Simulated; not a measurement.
A set of related cells and their volume per atom.

Cell A: P (black phosphorus, Cmce), 4 atoms in the cell, k-point mesh 10×8×10 on the run's own vectors.
```yaml
crystal:
  lattice:
    - [3.32324, 0.00000, 0.00000]
    - [0.00000, 0.00000, -4.15826]
    - [-1.66162, 5.09575, 0.00000]
  atoms:
    - { symbol: P, position: [0.60648, 0.07160, 0.21297] }
    - { symbol: P, position: [0.39352, 0.92840, 0.78703] }
    - { symbol: P, position: [0.89352, 0.57160, 0.78703] }
    - { symbol: P, position: [0.10648, 0.42840, 0.21297] }
```

Cell B: P (P-1), 42 atoms in the cell; this is a cell whose start was taken from, or built on, an entry of a structure database, and that this text hasn't matched to a measured one, k-point mesh 5×3×3 on the run's own vectors.
```xyz
42
Lattice="6.8192 0.3172 -0.1363 -1.2249 11.3826 0.1432 -3.6067 -3.6715 10.7862" Properties=species:S:1:pos:R:3 pbc="T T T"
P     -2.0600     4.6174     9.2990
P      4.0475     3.4108     1.4942
P     -3.2649     3.3700     7.9192
P      5.2524     4.6583     2.8739
P     -3.4813     1.6273     9.2775
P      5.4689     6.4010     1.5156
P      2.1544     0.7513     7.7186
P     -0.1669     7.2770     3.0745
P      1.7867    -1.0120     8.9744
P      0.2008     9.0403     1.8188
P      0.5195    -2.0932     7.5316
P      1.4680    10.1214     3.2616
P     -0.7188     7.6684     9.1570
P      2.7063     0.3598     1.6361
P     -1.8649     6.2928     7.8847
P      3.8524     1.7355     2.9085
P      0.1570     3.5264     6.9524
P      1.8305     4.5019     3.8407
P     -1.7938     2.6646     6.3507
P      3.7813     5.3636     4.4425
P     -1.2276     0.6042     6.9434
P      3.2151     7.4241     3.8497
P      3.6537     0.0622     6.1669
P     -1.6662     7.9661     4.6263
P      3.9703    -2.0659     6.6337
P     -1.9828    10.0942     4.1595
P      0.7742     8.5724     6.1049
P      1.2133    -0.5441     4.6882
P      1.4909     6.6052     6.8310
P      0.4966     1.4231     3.9621
P     -0.3767     5.5704     6.3298
P      2.3642     2.4579     4.4634
P      0.0195     3.8917     9.1212
P      1.9681     4.1366     1.6719
P     -1.6099     0.4686     9.1063
P      3.5974     7.5597     1.6868
P      3.6495    -2.2628     8.8465
P     -1.6620    10.2911     1.9466
P      1.4396     7.0263     9.0304
P      0.5479     1.0020     1.7628
P     -0.0805     1.8351    10.0045
P      2.0680     6.1932     0.7887
```

Computed with an electronic-structure code (plane waves, PAW), its PAW set soft_1. Each column's cells are at rest at that level. No structure search was made; lower ones may exist. Larger cells are relaxed from a start prepared with the learned potential CHGNet, on a coarser mesh till forces fall under 0.03 eV/Å, which some starts already meet. The meshes named are those of the closing points.

Values (Å³):

| system | PBE+D3(BJ) |
|---|---|
| A | 17.60 |
| B | 19.97 |

With PBE+D3(BJ) the value of B exceeds that of A by 2.37 Å³.

The program is a quantum-chemistry and plane-wave code.
